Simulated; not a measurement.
## NaNbSe3 (built on the sites of a database entry of NaNbO3): a soft mode frozen in

Wanted: the energy along a soft mode of NaNbSe3 (built on the sites of a database entry of NaNbO3) and the structure at the end.

Method: DFT PBEsol, scalar-relativistic, plane waves, PAW.

The structure was built from a prototype and need not be the compound's stable phase.

## 1. Set-up

The structure is cubic, space group Pm-3m (No. 221). The conventional cell has a = 5.032 Å, b = 5.032 Å, c = 5.032 Å, α = 90.00°, β = 90.00°, γ = 90.00°. Na has 12 Se at 3.56 Å nearest. Nearest to Nb lie 6 Se at 2.52 Å. Se has 2 Nb at 2.52 Å and 4 Na at 3.56 Å nearest. Farther neighbours and most contacts between anions are not listed.

Coordinates:

```cif
data_structure
_symmetry_space_group_name_H-M 'P 1'
_symmetry_Int_Tables_number 1
_cell_length_a 5.0316
_cell_length_b 5.0316
_cell_length_c 5.0316
_cell_angle_alpha 90.000
_cell_angle_beta 90.000
_cell_angle_gamma 90.000
_cell_volume 127.38
loop_
_atom_site_label
_atom_site_type_symbol
_atom_site_fract_x
_atom_site_fract_y
_atom_site_fract_z
_atom_site_occupancy
Na1 Na 0.00000 0.00000 0.00000 1
Nb2 Nb 0.50000 0.50000 0.50000 1
Se3 Se 0.50000 0.50000 0.00000 1
Se4 Se 0.00000 0.50000 0.50000 1
Se5 Se 0.50000 0.00000 0.50000 1
```

## 2. Phonons on a q mesh

The cell comes from relaxations at this level that are not shown. Stability and thermal properties need the whole zone. Linear response on a 2×2×2 q mesh gives force constants as far as a supercell of that size would.

The input, input.yaml:

```yaml
crystal:
  lattice:
    - [5.0315559458, 0.0, 0.0]
    - [0.0, 5.0315559458, 0.0]
    - [0.0, 0.0, 5.0315559458]
  atoms:
    - { symbol: Na, position: [0.0, 0.0, 0.0] }
    - { symbol: Nb, position: [0.5, 0.5, 0.5] }
    - { symbol: Se, position: [0.5, 0.5, 0.0] }
    - { symbol: Se, position: [0.0, 0.5, 0.5] }
    - { symbol: Se, position: [0.5, 0.0, 0.5] }
kpoints:
  mp_grid: { grid: [8, 8, 8] }
hamiltonian:
  xc: pbesol
scf:
  occupations: { method: methfessel_paxton, width: 0.2 }
output:
  eigenvalues: true
phonons:
  method: dfpt
  qmesh: [2, 2, 2]
  temperatures: { t_max: 1000, t_step: 50 }
  qpath:
    path:
      - [[0.0, 0.0, 0.0], [0.0, 0.5, 0.0], [0.5, 0.5, 0.0], [0.0, 0.0, 0.0], [0.5, 0.5, 0.5], [0.0, 0.5, 0.0]]
      - [[0.5, 0.5, 0.5], [0.5, 0.5, 0.0]]
    npoints: 10
```

Launch:

```bash
$ dft run input.yaml --threads 8 --pin off --max-ram 14336MiB --backend cpu --events-out ev --progress --plain --runs-dir out
```

Numbers of over 12 decimals in the logs are rounded to 6 here.

The program printed:

```text
Engine: dft, aarch64-unknown-linux-gnu
Pseudopotentials: kind: paw
Pseudopotential: Na, paw, valence charge 9, recommended cutoff 420 eV (normal), Na.paw
Pseudopotential: Nb, paw, valence charge 13, recommended cutoff 420 eV (normal), Nb.paw
Pseudopotential: Se, paw, valence charge 16, recommended cutoff 420 eV (normal), Se.paw
Functional definition: PBEsol
  exchange = pbesol_x
  correlation = pbesol_c
Crystal: 5 atoms, lattice volume = 127.382 Å³
Basis set: ecut = 420 eV, 2517 PW (Γ), exchange–correlation on 72×72×72 points (8 copies of the dense FFT grid, shifted against one another)
Bands: 42, of which v1, the nominal top of the filled ones, is band 35 counted from 1 (34 counted from 0)
Symmetry: 48 space group operations
k-points: 35 of 512
Non-local potential: Na, projectors of the file, l = 0: 3, l = 1: 2, l = 2: 1
Non-local potential: Nb, projectors of the file, l = 0: 3, l = 1: 2, l = 2: 2, l = 3: 1
Non-local potential: Se, projectors of the file, l = 0: 2, l = 1: 2, l = 2: 3, l = 3: 1
PAW form: soft (Blöchl's): semilocal exchange-correlation on the pseudo side does not see the compensation charge
PAW frozen core: Na, regenerated for the run's functional, and the local potential with it (the file was generated under x = pbe(κ = 0.804, μ = 0.219515), c = pbe(β = 0.066725))
PAW frozen core: Nb, regenerated for the run's functional, and the local potential with it (the file was generated under x = pbe(κ = 0.804, μ = 0.219515), c = pbe(β = 0.066725))
PAW frozen core: Se, regenerated for the run's functional, and the local potential with it (the file was generated under x = pbe(κ = 0.804, μ = 0.219515), c = pbe(β = 0.066725))
PAW one-centre angular grid: Na, 110 points (default); XC on 64 Gauss nodes
PAW one-centre angular grid: Nb, 590 points (default); XC on 64 Gauss nodes
PAW one-centre angular grid: Se, 590 points (default); XC on 64 Gauss nodes
Initial density: superposition of atomic densities (neutral atoms: chi_scale 0, normalization atom), corrected by the library's trained network
Initial wavefunctions: pseudopotential atomic-orbital guess
Functional: x = pbesol(κ = 0.804, μ = 0.123457), c = pbesol(β = 0.046)
SCF iter   1: F=—  HF=-22246.976833 eV  |F-HF|=—  |Δ(HF+E_count)|=         —  Δρ=2.46e-3  dr2=9.65e-3  ethr=1.77e-3  ⟨swp⟩=5.9  Hψ=5148  notcnv=0
preconditioner: auto → LDOS  [metal: Δε(μ)=0.008 eV  Ē_g=8.078 eV  σ=0.200 eV  W_gap=0.03  n_scr=26 (ndim 8)  ℏωp=16.1 eV  f_vac=0.147  D(μ)=4.97/eV (n_scr^D=32)  β→1.0]
SCF iter   2: F=—  HF=-22246.977673 eV  |F-HF|=—  |Δ(HF+E_count)|=   8.39e-4  S|Δr|=    0.00e0  Δρ=1.16e-3  dr2=1.24e-3  ethr=1.38e-5  ⟨swp⟩=2.0  Hψ=2987  notcnv=0
SCF iter   3: F=—  HF=-22246.976836 eV  |F-HF|=—  |Δ(HF+E_count)|=   8.37e-4  S|Δr|=    0.00e0  Δρ=4.29e-4  dr2=4.11e-4  ethr=1.78e-6  ⟨swp⟩=2.0  Hψ=2620  notcnv=0
SCF iter   4: F=—  HF=-22246.976734 eV  |F-HF|=—  |Δ(HF+E_count)|=   1.02e-4  S|Δr|=    0.00e0  Δρ=1.18e-4  dr2=2.23e-5  ethr=5.87e-7  ⟨swp⟩=2.0  Hψ=2576  notcnv=0
SCF iter   5: F=—  HF=-22246.976740 eV  |F-HF|=—  |Δ(HF+E_count)|=   5.70e-6  S|Δr|=    0.00e0  Δρ=2.19e-5  dr2=4.21e-7  ethr=3.19e-8  ⟨swp⟩=2.0  Hψ=1846  notcnv=0
SCF iter   6: F=—  HF=-22246.976743 eV  |F-HF|=—  |Δ(HF+E_count)|=   2.60e-6  S|Δr|=    0.00e0  Δρ=9.47e-6  dr2=5.10e-8  ethr=6.01e-10  ⟨swp⟩=2.0  Hψ=2627  notcnv=0
SCF iter   7: F=—  HF=-22246.976743 eV  |F-HF|=—  |Δ(HF+E_count)|=   2.27e-8  S|Δr|=    0.00e0  Δρ=1.44e-6  dr2=3.45e-9  ethr=7.28e-11  ⟨swp⟩=2.0  Hψ=2568  notcnv=0
SCF iter   8: F=—  HF=-22246.976743 eV  |F-HF|=—  |Δ(HF+E_count)|=   1.80e-9  S|Δr|=    0.00e0  Δρ=1.75e-7  dr2=3.29e-11  ethr=4.93e-12  ⟨swp⟩=2.0  Hψ=1748  notcnv=0
SCF iter   9: F=-22246.976743 eV  HF=-22246.976743 eV  |F-HF|=7.28e-12  |Δ(HF+E_count)|=  2.91e-11  S|Δr|=    0.00e0  Δρ=1.49e-8  dr2=1.47e-13  ethr=1.00e-12  ⟨swp⟩=8.0  Hψ=6449  notcnv=0
SCF 1 converged in 9 iterations: F = -22246.976743 eV  dr2 = 1.47e-13
  greatest PAW one-centre occupation: 1.000 electrons in one spin orbital (limit 2), on the Se atom at site 4 (counted from 0), in its partial waves of l = 2
Initial density: read from a saved state, or passed on in memory by an earlier SCF of this step, an earlier step, the calling program or the single point that the run made first
iter 1 solved again at ethr=2.37e-7 eV; its pass at ethr=3.10e-3 eV (dr2=1.66e-4 eV) is discarded
SCF iter   1: F=—  HF=-22246.976742 eV  |F-HF|=—  |Δ(HF+E_count)|=         —  Δρ=5.99e-7  dr2=6.92e-10  ethr=2.37e-7  ⟨swp⟩=3.0  Hψ=8626  notcnv=0
eigensolver tolerance schedule: the retry pair's looser diagonalisation over-reported the residual by 239551.07 of it (diagonalisation noise at an unbounded share of the residual, at the tolerance the schedule requests for it); recorded, not acted on — ethr = c·dr2/N_el stays at c = 1.0e-1
preconditioner: auto → LDOS  [metal: Δε(μ)=0.002 eV  Ē_g=8.079 eV  σ=0.200 eV  W_gap=0.01  n_scr=26 (ndim 8)  ℏωp=16.1 eV  f_vac=0.143  D(μ)=5.04/eV (n_scr^D=32)  β→1.0]
SCF iter   2: F=—  HF=-22246.976743 eV  |F-HF|=—  |Δ(HF+E_count)|=   2.77e-7  S|Δr|=    0.00e0  Δρ=6.21e-7  dr2=5.89e-10  ethr=1.00e-12  ⟨swp⟩=4.0  Hψ=4286  notcnv=0
SCF iter   3: F=—  HF=-22246.976743 eV  |F-HF|=—  |Δ(HF+E_count)|=  4.47e-10  S|Δr|=    0.00e0  Δρ=3.54e-7  dr2=2.52e-10  ethr=1.00e-12  ⟨swp⟩=2.0  Hψ=2631  notcnv=0
SCF iter   4: F=—  HF=-22246.976743 eV  |F-HF|=—  |Δ(HF+E_count)|=  2.55e-11  S|Δr|=    0.00e0  Δρ=2.31e-7  dr2=9.87e-11  ethr=1.00e-12  ⟨swp⟩=1.0  Hψ=1470  notcnv=0
SCF iter   5: F=—  HF=-22246.976743 eV  |F-HF|=—  |Δ(HF+E_count)|=  1.46e-11  S|Δr|=    0.00e0  Δρ=1.51e-7  dr2=4.34e-11  ethr=1.00e-12  ⟨swp⟩=1.0  Hψ=1470  notcnv=0
SCF iter   6: F=—  HF=-22246.976743 eV  |F-HF|=—  |Δ(HF+E_count)|=  7.28e-12  S|Δr|=    0.00e0  Δρ=9.83e-8  dr2=1.83e-11  ethr=1.00e-12  ⟨swp⟩=1.0  Hψ=1470  notcnv=0
SCF iter   7: F=-22246.976743 eV  HF=-22246.976743 eV  |F-HF|=1.09e-11  |Δ(HF+E_count)|=  7.28e-12  S|Δr|=    0.00e0  Δρ=4.29e-8  dr2=3.49e-12  ethr=1.00e-12  ⟨swp⟩=2.7  Hψ=3011  notcnv=0
SCF 2 converged in 7 iterations: F = -22246.976743 eV  dr2 = 3.49e-12
  greatest PAW one-centre occupation: 1.000 electrons in one spin orbital (limit 2), on the Se atom at site 2 (counted from 0), in its partial waves of l = 2
phonons: the bands overlap, so this run is a metal and interpolates without the dipole-dipole term. If the crystal is really an insulator or semiconductor, its LO-TO splitting is missing
NSCF: frozen V_eff on 35 k-points
WARN: eigensolver did not converge (k=30): 1 band(s) unlocked after 20 sweeps at ethr=1.10e-12 eV (storage-precision floor; scheduled 1.00e-12 eV) (lowest unlocked band 41, counted from 0; max residual 6.64e-6 eV among the unlocked bands, 6.64e-6 eV over every band; other slots of this pass that fall short are told together in one closing line; warning suppressed until the next SCF loop or pass starts)
NSCF: frozen V_eff on 125 k-points
DFPT response loops at q = (0, 0, 0) (fractional): preconditioner auto → Kerker (q_TF=auto, 2.469 Å⁻¹) (partly filled bands, converged f_vac=0.143); β = 1.00, the filter's whole step (`scf.mixing.beta` (0.50) is not read by the response loops under this deck's `scf.mixing.preconditioner`; to damp them name `kerker` or `kerker_dos`, under which they read `scf.mixing.beta`, and type it under 1.00, their step now; both keys bind the ground state too); Broyden in place of MSR1
NSCF: frozen V_eff on 250 k-points
DFPT response loops at q = (0, 0, -0.5) (fractional): mixed as the last ones told, above
NSCF: frozen V_eff on 250 k-points
DFPT response loops at q = (0, -0.5, -0.5) (fractional): mixed as the last ones told, above
NSCF: frozen V_eff on 250 k-points
DFPT response loops at q = (-0.5, -0.5, -0.5) (fractional): mixed as the last ones told, above
SCF converged after 9 iterations
Stability not checked: this state was not tested for a lower state beside it, because cold or Methfessel-Paxton smearing, or corrected tetrahedra, fill the levels in a way that the test cannot read (fill_not_monotonic; see scf.lower_state_search)
Free energy (F): -22246.976743 eV
Harris-Foulkes:  -22246.976743 eV  (|F-HF|=7.28e-12)
Internal energy: -22246.950603 eV  (E = F + TS)
E sigma→0 (E₀):  -22246.970208 eV
Entropy (-TS):   -0.026140 eV (-5.228 meV/atom)
Fermi energy:    7.473082 eV
--- Per-component energies (eV) ---
  E_band       = -1579.137700
  E_kinetic    = 871.490773
  E_local      = -10358.545389  (includes V_loc(G=0)·N_el)
  E_nonlocal   = -1543.478795
  E_hartree    = 4749.792193
  E_xc         = -522.748961
  E_vxc        = -556.220468  (∫ρ·V_xc dr)
  E_paw        = -8873.308568  (= ΣΔE_a)
  E_vpaw       = 508.033610  (= ΣTr[D̂ρ^β])
  E_aug_tail   = -0.001818  (compensation charges beyond the density's cutoff)
  E_ewald      = -6573.418793
  E_core_change = 3.268754  (= ΣΔE_core)
  E_smearing   = -0.026140  (= −TS)
  E_closure    = -0.000000  (closes the sum)
  Σ components = -22246.976743   (vs F -22246.976743, Δ=0.00e0)
--- Band table (eV; the first three rows and the last of 35) ---
  k-point 0: bands = [... 31 lower, 6.2745, 6.5896, 6.5896, 6.5896, 7.0050, 7.0050, 7.0050, 8.5816, ... 3 higher]
  k-point 1: bands = [... 31 lower, 6.1899, 6.3196, 6.5955, 6.7307, 6.7307, 7.4733, 7.4733, 8.5866, ... 3 higher]
  k-point 2: bands = [... 31 lower, 5.4275, 6.0014, 6.6098, 6.7628, 6.7628, 8.2445, 8.2445, 8.5965, ... 3 higher]
  k-point 34: bands = [... 31 lower, 2.8905, 7.7473, 7.7473, 7.7473, 9.1750, 9.1750, 9.1750, 9.5391, ... 3 higher]
--- Phonons (Γ-DFPT): 4 representative perturbations + reference (Σ response iterations 12) ---
  ASR residual: 4.183e-5 → 0.000e0 eV/Å²; symmetrization residual: 9.539e-6 eV/Å²
  ASR residual per site (eV/Å²): 1.21e-8 4.18e-5 2.55e-5 2.55e-5 2.55e-5
  Γ frequencies (cm⁻¹): -41.73 -41.73 -41.73 0.00 0.00 0.00 43.75 43.75 43.75 55.67 55.67 55.67 232.82 232.82 232.82
--- Phonons (arbitrary-q DFPT): 4 irreducible q on the 2×2×2 mesh ---
  q = [0.0000, 0.0000, 0.0000] (star 1, of the zone-centre solve; hermiticity 1.64e-6, symmetrization 5.23e-12): -41.73 -41.73 -41.73 -0.00 -0.00 -0.00 43.75 43.75 43.75 55.67 55.67 55.67 232.82 232.82 232.82
  q = [0.0000, 0.0000, -0.5000] (star 3, 9 solved perturbations in 975 linear systems a pass and spin channel, the states on 125 of 512 k-point pairs; hermiticity 5.54e-7, symmetrization 1.44e-12): -36.88 -36.88 -31.17 -31.17 -21.17 46.92 46.92 58.36 82.46 82.94 82.94 185.25 229.35 229.35 247.37
  q = [0.0000, -0.5000, -0.5000] (star 3, 9 solved perturbations in 975 linear systems a pass and spin channel, the states on 125 of 512 k-point pairs; hermiticity 1.01e-6, symmetrization 6.66e-13): -58.50 -53.23 -35.86 -35.86 -33.14 48.18 72.88 72.88 81.83 81.83 122.08 185.56 185.56 226.14 268.28
  q = [-0.5000, -0.5000, -0.5000] (star 1, 4 solved perturbations in 350 linear systems a pass and spin channel, the states on 125 of 512 k-point pairs; hermiticity 5.12e-7, symmetrization 1.73e-11): -140.74 -140.74 -58.44 -58.44 -58.44 -31.11 -31.11 -31.11 120.34 120.34 120.34 183.16 183.16 183.16 286.12
  sum rule: each row above includes the acoustic sum rule's correction from the zone centre's row sums; it moved no ω² by more than (0.35 cm⁻¹)²
  mesh force constants: q→R imaginary residual 2.21e-18; ASR residual 4.183e-5 → 0.000e0 eV/Å²; symmetrization residual 1.066e-14 eV/Å²
  interpolated dispersion: 62 rows × 15 modes
  density of states and harmonic sums: on the 12×12×12 q-mesh, interpolated from the force constants of a 2×2×2 supercell (no non-analytic term)
  largest difference from the sums on the solved wave vectors: F 2.14e-1 eV, S 2.77e-4 and C_V 6.52e-5 eV/K
  zero-point energy: 0.079328 eV/cell   skipped modes (ω ≤ 0): 416, of them read as no rigid motion or as one in doubt: 413 (4.766e0 modes/cell left out, lowest -140.74 cm⁻¹)   left out of the sums: 3.18e-1 of the cell's modes: C_V's classical limit lies that fraction below 3 k_B per atom; for a crystal, a wire or a layer, F and S can be off by more, and a phonons.interpolated_qmesh denser along its periods is the remedy for the sampling
```

It took 6.2 min on 8 threads of Arm Neoverse N1, shared host; peak memory 2 GiB.

Numbers from this step:

- volume per atom: 25.48 Å³
- gap on the k-mesh: 0 eV
- sum-rule residual before enforcement: 4.18e-5 eV/Å²
- lowest frequency on the path: -140.7 cm⁻¹
- point group: m-3m
- highest frequency on the path or at a solved wavevector: 288.2 cm⁻¹
- highest optical mode at the zone centre (no LO-TO term): 232.8 cm⁻¹
- lowest optical zone-centre mode: -41.73 cm⁻¹
- lowest mode on the q mesh (acoustic modes at Γ apart): -140.7 cm⁻¹

Frequencies (cm⁻¹) solved at each irreducible wavevector; negative means imaginary. Frequencies by wavevector, by row:

| q in reciprocal lattice units | star | mode 1 | mode 2 | mode 3 | mode 4 | mode 13 | mode 14 | mode 15 |
| --- | --- | --- | --- | --- | --- | --- | --- | --- |
| 0 0 0 | 1 | -41.7 | -41.7 | -41.7 | 0 | 232.8 | 232.8 | 232.8 |
| 0 0 -0.5 | 3 | -36.9 | -36.9 | -31.2 | -31.2 | 229.3 | 229.3 | 247.4 |
| 0 -0.5 -0.5 | 3 | -58.5 | -53.2 | -35.9 | -35.9 | 185.6 | 226.1 | 268.3 |
| -0.5 -0.5 -0.5 | 1 | -140.7 | -140.7 | -58.4 | -58.4 | 183.2 | 183.2 | 286.1 |

Interpolated from a 2×2×2 q mesh. The phonon branches at the labelled points (cm⁻¹):

| point | branch 1 | branch 2 | branch 3 | branch 4 | branch 12 | branch 13 | branch 14 | branch 15 |
| --- | --- | --- | --- | --- | --- | --- | --- | --- |
| Γ | -42 | -42 | -42 | 0 | 56 | 233 | 233 | 233 |
| halfway | -40 | -40 | -32 | -12 | 133 | 231 | 231 | 240 |
| X | -37 | -37 | -31 | -31 | 185 | 229 | 229 | 247 |
| halfway | -43 | -38 | -36 | -35 | 174 | 185 | 228 | 267 |
| M | -58 | -53 | -36 | -36 | 186 | 186 | 226 | 268 |
| halfway | -39 | -38 | -36 | -26 | 135 | 200 | 230 | 260 |
| Γ | -42 | -42 | -42 | 0 | 56 | 233 | 233 | 233 |
| halfway | -40 | -38 | -38 | -25 | 136 | 191 | 191 | 279 |
| R | -141 | -141 | -58 | -58 | 183 | 183 | 183 | 286 |
| halfway | -43 | -39 | -37 | -34 | 156 | 182 | 185 | 285 |
| X | -37 | -37 | -31 | -31 | 185 | 229 | 229 | 247 |
| jump to R | -141 | -141 | -58 | -58 | 183 | 183 | 183 | 286 |
| halfway | -94 | -58 | -34 | -34 | 162 | 184 | 184 | 287 |
| M | -58 | -53 | -36 | -36 | 186 | 186 | 226 | 268 |

Symmetry leaves 4 wavevectors to solve. The lowest mode among them, the acoustic zeros apart, lies at q = (-0.5, -0.5, -0.5) and is imaginary, 140.7i cm⁻¹, so the energy falls along it.

## 3. The mode frozen in, largest atomic shift 0 Å

The mode followed lies at q = (-0.5, -0.5, -0.5) with frequency 140.7i cm⁻¹ and is 2-fold degenerate, the softest among the wavevectors solved. At small amplitude the distorted cell has space group no. 139 by a symmetry search on the positions. The undistorted cell that holds it gives the zero of energy on the same k mesh.

System of this step: NaNbSe3 (built on the sites of a database entry of NaNbO3). It takes space group Pm-3m (No. 221, cubic). The conventional cell has a = 5.032 Å, b = 5.032 Å, c = 5.032 Å, α = 90.00°, β = 90.00°, γ = 90.00°. Na has 12 Se at 3.56 Å nearest. Nb has 6 Se at 2.52 Å nearest. Se has 2 Nb at 2.52 Å and 4 Na at 3.56 Å nearest. Farther neighbours and most contacts between anions are not listed.

The input, input.yaml:

```yaml
crystal:
  lattice:
    - [5.0315559458, 5.0315559458, 0.0]
    - [5.0315559458, 0.0, 5.0315559458]
    - [5.0315559458, 0.0, -5.0315559458]
  atoms:
    - { symbol: Na, position: [0.0, 0.0, 0.0] }
    - { symbol: Na, position: [0.0, 0.5, 0.5] }
    - { symbol: Nb, position: [0.5, 0.25, 0.75] }
    - { symbol: Nb, position: [0.5, 0.75, 0.25] }
    - { symbol: Se, position: [0.5, 0.0, 0.0] }
    - { symbol: Se, position: [0.5, 0.5, 0.5] }
    - { symbol: Se, position: [0.5, 0.0, 0.5] }
    - { symbol: Se, position: [0.5, 0.5, 0.0] }
    - { symbol: Se, position: [0.0, 0.5, 0.0] }
    - { symbol: Se, position: [0.0, 0.0, 0.5] }
kpoints:
  mp_grid: { grid: [8, 8, 8] }
hamiltonian:
  xc: pbesol
scf:
  occupations: { method: methfessel_paxton, width: 0.2 }
output:
  forces: true
  stress: true
  eigenvalues: true
```

The program printed:

```text
[...]
Crystal: 10 atoms, lattice volume = 254.763 Å³
Basis set: ecut = 420 eV, 4957 PW (Γ), exchange–correlation on 96×96×96 points (8 copies of the dense FFT grid, shifted against one another)
Bands: 84, of which v1, the nominal top of the filled ones, is band 70 counted from 1 (69 counted from 0)
Symmetry: 96 space group operations
[...]
k-points: 29 of 512
[...]
k-point 0: bands = [... 66 lower, 6.5872, 7.0051, 7.0051, 7.0051, 7.7470, 7.7470, 7.7470, 8.5785, ... 10 higher]
  k-point 1: bands = [... 66 lower, 6.7092, 7.1039, 7.1039, 7.1826, 7.6128, 7.6128, 7.6721, 8.9023, ... 10 higher]
  k-point 2: bands = [... 66 lower, 6.4665, 7.2773, 7.2773, 7.4359, 7.4710, 7.5734, 7.5734, 8.7492, ... 10 higher]
  k-point 28: bands = [... 66 lower, 5.7543, 5.7543, 6.8385, 6.8385, 8.2689, 8.2689, 8.9495, 8.9495, ... 10 higher]
[key lines of the parts left out:]
SCF converged after 6 iterations
Free energy (F): -44494.007856 eV
Fermi energy:    7.468894 eV
P = ⅓ Tr σ = -0.0810 GPa (-0.810 kbar)
```

Elapsed: 7.1 s, on 8 threads; peak memory 1.4 GiB.

This step gave:

- pressure: -0.08098 GPa
- energy from the undistorted cell: 0 meV/atom

The run ends at a pressure of -0.08 GPa.

(Continued in part 2 of 2.)

[Logs are printed without paths, hosts, clocks, repeated set-up lines and the standing remarks that a program may print on its own settings, such as how far it seeks lower states.]

[Hosts, paths, dates, database ids (printed as entryN), source tags and the programs' standing remarks are cut or masked in the printed files.]
